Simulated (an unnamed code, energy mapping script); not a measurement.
# LuVN2: exchange couplings from total energies, part 3 of 3

How strongly do the moments of LuVN2 couple under PBE+U (3.2 eV)? The plan is to run several orders and fit a Heisenberg model.

PBE with U = 3.2 eV on V d, ortho-atomic projectors; plane waves, U on orthogonalised atomic orbitals unless named otherwise, collinear spin, no spin–orbit coupling.

So far. Step 8 (Order 5: parallel, cell C of 8 atoms): The run ends ferromagnetic. For each magnetic atom its energy differs from the parallel run of the first cell by -1.10 meV, an error that one common reference would have brought in. Step 9 (Order 6: compensated +−, cell C of 8 atoms): The run ends antiferromagnetic, 46.88 meV a magnetic atom above the parallel order of its cell (energies taken at zero occupation width, not the printed F).

## (10) Run 7 (parallel; cell D, 8 atoms)

A new cell needs its own zero of energy.

This run holds the same structure in another cell (a 3.778 → 4.285 Å, b 4.285 → 4.834 Å, c 7.556 → 5.808 Å, β 100.5 → 90.0°).

The input, input.yaml:

```yaml
crystal:
  lattice:
    - [4.284673931, 0.0, 0.0]
    - [0.0, -4.833870914, 0.0]
    - [0.0, 0.0, -5.80751404]
  atoms:
    - { symbol: Lu, position: [0.0, 0.5, 0.647462405] }
    - { symbol: Lu, position: [0.0, 0.0, 0.147462405] }
    - { symbol: V, position: [0.5, 0.5, 0.077672824], spin: 2.0 }
    - { symbol: V, position: [0.5, 0.0, 0.577672824], spin: 2.0 }
    - { symbol: "N", position: [0.5, 0.355937326, 0.74493247] }
    - { symbol: "N", position: [0.5, 0.855937326, 0.24493247] }
    - { symbol: "N", position: [0.5, 0.644062674, 0.74493247] }
    - { symbol: "N", position: [0.5, 0.144062674, 0.24493247] }
magnetization:
  spin_polarized: true
kpoints:
  mp_grid: { grid: [9, 8, 6] }
hamiltonian:
  xc: pbe
  hubbard:
    sites:
      - { species: V, l: d, u_eff: 3.2 }
      - { site: 2, l: d, u_eff: 3.2, starting_ns: [{ spin: up, occupation_matrix: v2_major }, { spin: down, occupation_matrix: v2_minor }] }
      - { site: 3, l: d, u_eff: 3.2, starting_ns: [{ spin: up, occupation_matrix: v2_major }, { spin: down, occupation_matrix: v2_minor }] }
    projectors: ortho-atomic
    occupation_matrices:
      v2_major:
        matrix:
          - [0.454, 0.0, 0.0, -0.169, 0.0]
          - [0.0, 0.932, 0.0, 0.0, 0.0]
          - [0.0, 0.0, 0.355, 0.0, 0.0]
          - [-0.169, 0.0, 0.0, 0.48, 0.0]
          - [0.0, 0.0, 0.0, 0.0, 0.795]
      v2_minor:
        matrix:
          - [0.125, 0.0, 0.0, 0.005, 0.0]
          - [0.0, 0.048, 0.0, 0.0, 0.0]
          - [0.0, 0.0, 0.247, 0.0, 0.0]
          - [0.005, 0.0, 0.0, 0.184, 0.0]
          - [0.0, 0.0, 0.0, 0.0, 0.085]
scf:
  occupations: { method: fermi_dirac, width: 0.05 }
output:
  eigenvalues: true
```

Run with:

```bash
$ dft run input.yaml --threads 4 --pin off --max-ram 8192MiB --backend cpu --events-out ev --progress --plain --runs-dir out
```

Numbers of over 12 decimals in the logs are rounded to 6 here.

The program printed:

```text
[...]
Crystal: 8 atoms, lattice volume = 120.283 Å³
Basis set: ecut = 420 eV, 2349 PW (Γ)
Bands: 60, of which v1, the nominal top of the filled ones, is band 48 counted from 1 (47 counted from 0)
Symmetry: 8 space group operations
[...]
k-points: 100 of 432 (time reversal used)
[...]
Starting moments: Σ|m| = 4 μB on 2 of 8 sites
[...]
k-point 1 ↑: bands = [... 44 lower, 10.6757, 10.6854, 10.9769, 11.8252, 12.6615, 12.6707, 13.6417, 14.2945, ... 8 higher]
  k-point 2 ↑: bands = [... 44 lower, 10.5941, 10.6562, 11.1751, 11.6714, 12.9192, 12.9392, 13.4842, 14.0067, ... 8 higher]
  k-point 99 ↓: bands = [... 44 lower, 12.6356, 12.6356, 14.3673, 14.3673, 14.4669, 14.4669, 15.3840, 15.3840, ... 8 higher]
Occupation matrices written to <dir>
[key lines of the parts left out:]
SCF converged after 16 iterations
Magnetization: 4.0180 μB (50.0090 up, 45.9910 down)
Free energy (F): -36823.084923 eV
Fermi energy:    12.941386 eV
```

Run time: 80 s. Hardware: 4 threads of Arm Neoverse V1, shared host; peak memory 1.4 GiB.

The run ends ferromagnetic. For each magnetic atom its energy differs from the parallel run of the first cell by -0.16 meV, an error that one common reference would have brought in.

## (11) Order 8: compensated +−, cell D of 8 atoms

This order reverses 4 of the 4 neighbours at 3.78 Å, 0 of the 2 neighbours at 4.29 Å and 0 of the 2 neighbours at 4.83 Å, counted for an average magnetic atom.

input.yaml, as its differences from that of step 10:

```diff
@@ -9,3 +9,3 @@
     - { symbol: V, position: [0.5, 0.5, 0.077672824], spin: 2.0 }
-    - { symbol: V, position: [0.5, 0.0, 0.577672824], spin: 2.0 }
+    - { symbol: V, position: [0.5, 0.0, 0.577672824], spin: -2.0 }
     - { symbol: "N", position: [0.5, 0.355937326, 0.74493247] }
@@ -24,3 +24,3 @@
       - { site: 2, l: d, u_eff: 3.2, starting_ns: [{ spin: up, occupation_matrix: v2_major }, { spin: down, occupation_matrix: v2_minor }] }
-      - { site: 3, l: d, u_eff: 3.2, starting_ns: [{ spin: up, occupation_matrix: v2_major }, { spin: down, occupation_matrix: v2_minor }] }
+      - { site: 3, l: d, u_eff: 3.2, starting_ns: [{ spin: up, occupation_matrix: v2_minor }, { spin: down, occupation_matrix: v2_major }] }
     projectors: ortho-atomic
```

The program printed:

```text
[...]
Crystal: 8 atoms, lattice volume = 120.283 Å³
Basis set: ecut = 420 eV, 2349 PW (Γ)
Bands: 60, of which v1, the nominal top of the filled ones, is band 48 counted from 1 (47 counted from 0)
Symmetry: 4 space group operations
[...]
k-points: 100 of 432 (time reversal used)
[...]
Starting moments: Σ|m| = 4 μB on 2 of 8 sites
[...]
k-point 1 ↑: bands = [... 44 lower, 10.9689, 11.3568, 11.4389, 13.0350, 13.3847, 14.5568, 14.9728, 15.3191, ... 8 higher]
  k-point 2 ↑: bands = [... 44 lower, 10.9266, 11.3824, 11.4670, 13.1346, 13.4251, 14.3677, 14.6719, 15.1095, ... 8 higher]
  k-point 99 ↓: bands = [... 44 lower, 11.6920, 11.7047, 12.2359, 12.6993, 13.0341, 14.4883, 14.7371, 14.9917, ... 8 higher]
Occupation matrices written to <dir>
[key lines of the parts left out:]
SCF converged after 17 iterations
Magnetization: 0.0000 μB (48.0000 up, 48.0000 down)
Free energy (F): -36823.039881 eV
Fermi energy:    12.988349 eV
```

Run time: 46 s. Hardware: 4 threads; peak memory 1.3 GiB.

The run ends antiferromagnetic, 23.54 meV a magnetic atom above the parallel order of its cell (energies taken at zero occupation width, not the printed F).

## (12) Run 9 (parallel; cell E, 8 atoms)

The parallel order again, as the reference for this cell.

This run holds the same structure in another cell (a 4.285 → 3.778 Å, b 4.834 → 5.712 Å, c 5.808 → 5.712 Å, α 90.0 → 97.2°, β 90.0 → 96.9°, γ 90.0 → 96.9°).

The input, input.yaml:

```yaml
crystal:
  lattice:
    - [0.0, -2.416935457, -2.90375702]
    - [4.284673931, -2.416935457, 2.90375702]
    - [-4.284673931, -2.416935457, 2.90375702]
  atoms:
    - { symbol: Lu, position: [0.147462405, 0.426268798, 0.426268798] }
    - { symbol: Lu, position: [0.147462405, 0.926268798, 0.926268798] }
    - { symbol: V, position: [0.577672824, 0.461163588, 0.961163588], spin: 2.0 }
    - { symbol: V, position: [0.577672824, 0.961163588, 0.461163588], spin: 2.0 }
    - { symbol: "N", position: [0.100869796, 0.555502428, 0.055502428] }
    - { symbol: "N", position: [0.100869796, 0.055502428, 0.555502428] }
    - { symbol: "N", position: [0.388995144, 0.699565102, 0.199565102] }
    - { symbol: "N", position: [0.388995144, 0.199565102, 0.699565102] }
magnetization:
  spin_polarized: true
kpoints:
  mp_grid: { grid: [10, 7, 7] }
hamiltonian:
  xc: pbe
  hubbard:
    sites:
      - { species: V, l: d, u_eff: 3.2 }
      - { site: 2, l: d, u_eff: 3.2, starting_ns: [{ spin: up, occupation_matrix: v2_major }, { spin: down, occupation_matrix: v2_minor }] }
      - { site: 3, l: d, u_eff: 3.2, starting_ns: [{ spin: up, occupation_matrix: v2_major }, { spin: down, occupation_matrix: v2_minor }] }
    projectors: ortho-atomic
    occupation_matrices:
      v2_major:
        matrix:
          - [0.454, 0.0, 0.0, -0.169, 0.0]
          - [0.0, 0.932, 0.0, 0.0, 0.0]
          - [0.0, 0.0, 0.355, 0.0, 0.0]
          - [-0.169, 0.0, 0.0, 0.48, 0.0]
          - [0.0, 0.0, 0.0, 0.0, 0.795]
      v2_minor:
        matrix:
          - [0.125, 0.0, 0.0, 0.005, 0.0]
          - [0.0, 0.048, 0.0, 0.0, 0.0]
          - [0.0, 0.0, 0.247, 0.0, 0.0]
          - [0.005, 0.0, 0.0, 0.184, 0.0]
          - [0.0, 0.0, 0.0, 0.0, 0.085]
scf:
  occupations: { method: fermi_dirac, width: 0.05 }
output:
  eigenvalues: true
```

The program printed:

```text
[...]
Crystal: 8 atoms, lattice volume = 120.283 Å³
Basis set: ecut = 420 eV, 2359 PW (Γ)
Bands: 60, of which v1, the nominal top of the filled ones, is band 48 counted from 1 (47 counted from 0)
Symmetry: 4 space group operations
[...]
k-points: 144 of 490 (time reversal used)
[...]
Starting moments: Σ|m| = 4 μB on 2 of 8 sites
[...]
k-point 1 ↑: bands = [... 44 lower, 10.3409, 10.7791, 10.8967, 11.9983, 12.3871, 12.5406, 13.5074, 14.1664, ... 8 higher]
  k-point 2 ↑: bands = [... 44 lower, 10.3656, 10.7786, 10.8644, 11.5534, 12.4326, 12.4842, 13.5279, 14.1103, ... 8 higher]
  k-point 143 ↓: bands = [... 44 lower, 11.8623, 12.6385, 14.2571, 14.3180, 14.4432, 15.1448, 15.4321, 15.8849, ... 8 higher]
Occupation matrices written to <dir>
[key lines of the parts left out:]
SCF converged after 16 iterations
Magnetization: 4.0157 μB (50.0079 up, 45.9921 down)
Free energy (F): -36823.085060 eV
Fermi energy:    12.942808 eV
```

Run time: 2 min. Hardware: 4 threads; peak memory 1.8 GiB.

The run ends ferromagnetic. For each magnetic atom its energy differs from the parallel run of the first cell by -0.33 meV, an error that one common reference would have brought in.

## (13) Compensated +− start in cell E (8 atoms)

This order reverses 2 of the 4 neighbours at 3.78 Å, 2 of the 2 neighbours at 4.29 Å and 2 of the 2 neighbours at 4.83 Å, counted for an average magnetic atom.

input.yaml, as its differences from that of step 12:

```diff
@@ -9,3 +9,3 @@
     - { symbol: V, position: [0.577672824, 0.461163588, 0.961163588], spin: 2.0 }
-    - { symbol: V, position: [0.577672824, 0.961163588, 0.461163588], spin: 2.0 }
+    - { symbol: V, position: [0.577672824, 0.961163588, 0.461163588], spin: -2.0 }
     - { symbol: "N", position: [0.100869796, 0.555502428, 0.055502428] }
@@ -24,3 +24,3 @@
       - { site: 2, l: d, u_eff: 3.2, starting_ns: [{ spin: up, occupation_matrix: v2_major }, { spin: down, occupation_matrix: v2_minor }] }
-      - { site: 3, l: d, u_eff: 3.2, starting_ns: [{ spin: up, occupation_matrix: v2_major }, { spin: down, occupation_matrix: v2_minor }] }
+      - { site: 3, l: d, u_eff: 3.2, starting_ns: [{ spin: up, occupation_matrix: v2_minor }, { spin: down, occupation_matrix: v2_major }] }
     projectors: ortho-atomic
```

The program printed:

```text
[...]
Crystal: 8 atoms, lattice volume = 120.283 Å³
Basis set: ecut = 420 eV, 2359 PW (Γ)
Bands: 60, of which v1, the nominal top of the filled ones, is band 48 counted from 1 (47 counted from 0)
Symmetry: 2 space group operations
[...]
k-points: 144 of 490 (time reversal used)
[...]
Starting moments: Σ|m| = 4 μB on 2 of 8 sites
[...]
k-point 1 ↑: bands = [... 44 lower, 10.4151, 11.1202, 12.0494, 12.7397, 13.4072, 14.3913, 14.6085, 14.9767, ... 8 higher]
  k-point 2 ↑: bands = [... 44 lower, 10.5102, 11.1321, 11.8426, 12.4300, 13.5799, 14.3090, 14.4966, 14.9542, ... 8 higher]
  k-point 143 ↓: bands = [... 44 lower, 11.1983, 11.3529, 12.4262, 12.9616, 13.2079, 13.7531, 14.9478, 15.2619, ... 8 higher]
Occupation matrices written to <dir>
[key lines of the parts left out:]
SCF converged after 19 iterations
Magnetization: 0.0000 μB (48.0000 up, 48.0000 down)
Free energy (F): -36823.028921 eV
Fermi energy:    13.134355 eV
```

Wall time 69 s (4 threads); peak memory 1.6 GiB; 4.6 min of CPU time.

The run ends antiferromagnetic, 29.36 meV a magnetic atom above the parallel order of its cell (energies taken at zero occupation width, not the printed F).

## (14) From energies to couplings

Each energy difference is a sum of couplings weighted by the pairs that the order reverses. A few near shells are fitted to the differences by least squares. Energies are those extrapolated to zero occupation width, not the free energies F.

The orders that converged (zero: parallel moments in the same cell):

```csv
order,atoms,energy (meV a magnetic atom),moments (μB),moments kept as typed,"opposed neighbours at 3.78, 4.29, 4.83 Å"
parallel in cell A,8,0.00,1.64,yes,"0, 0, 0"
compensated +− in cell A,8,52.30,1.60,yes,"4, 2, 0"
parallel in cell B,8,0.00,1.64,yes,"0, 0, 0"
compensated +− in cell B,8,31.57,1.66,yes,"0, 2, 0"
parallel in cell C,8,0.00,1.64,yes,"0, 0, 0"
compensated +− in cell C,8,46.88,1.62,yes,"2, 0, 2"
parallel in cell D,8,0.00,1.64,yes,"0, 0, 0"
compensated +− in cell D,8,23.54,1.64,yes,"4, 0, 0"
parallel in cell E,8,0.00,1.64,yes,"0, 0, 0"
compensated +− in cell E,8,29.36,1.58,yes,"2, 2, 2"
```

The Heisenberg fit (each pair counts twice, positive J is ferromagnetic):

```csv
pair,distance (Å),neighbours,J (meV)
V–V,3.78,4,3.31
V–V,4.29,2,4.29
V–V,4.83,2,3.36
V–V,5.71,8,0.359
```

These orders cannot tell some unfitted shells from fitted ones: the value at 3.78 Å holds J(3.78) + J(7.81), the value at 4.29 Å holds J(4.29) + 4 J(8.69) and the value at 4.83 Å holds J(4.83) + J(5.81); other unfitted shells add to the values wholly or in part. No temperature is drawn.

Adding the shell at 6.46 Å gives 2.8, 1.6, 2.8, 0.088 and 3.0 meV, an exact solve that tests nothing.

Limits of this fit: it misses the energies by up to 17 meV, so no temperature is drawn.

## (15) Results

```json
{"lowest order tried": "parallel", "largest fitted value (a combination of shells), V–V at 4.29 Å": "4.29 meV"}
```

Of the orders tried, LuVN2 prefers parallel moments under PBE+U (3.2 eV). The largest fitted value is 4.3 meV, at 4.29 Å. It is a combination of shells that these orders cannot split, so neither its size nor its sign can be laid on that pair alone. The orders also reverse pairs at 5.81, 6.46 and 7.22 Å, which are not fitted, so the fitted values hold their part too. No fitted order reverses the pairs at 7.56 Å, so their coupling is unknown and is set to zero in the model. With 5 differences for 4 couplings the fit misses by 17 meV at most, which is not small: farther shells, terms beyond the Heisenberg form or the mesh can cause that. In the fitted orders moments change by up to 3.5 % against the parallel run of the same cell, so their size stays put. Every order is gapless on its mesh at this level. In a metal exchange reaches farther, and a short model of fixed moments is less apt; where the compound is in fact an insulator, these couplings come from a wrongly metallic state. With a near shell that the orders cannot separate, no temperature is given.

[Logs and program files are shortened in this print: banners, set-up blocks, solver, clock and traceback lines can be left out without a mark of their own.]

[Logs are printed without paths, hosts, clocks, repeated set-up lines and the standing remarks that a program may print on its own settings, such as how far it seeks lower states.]

[Hosts, paths, dates, database ids (printed as entryN), source tags and the programs' standing remarks are cut or masked in the printed files.]

[Where a cell is said to come from a database of computed structures, the database is the Materials Project.]
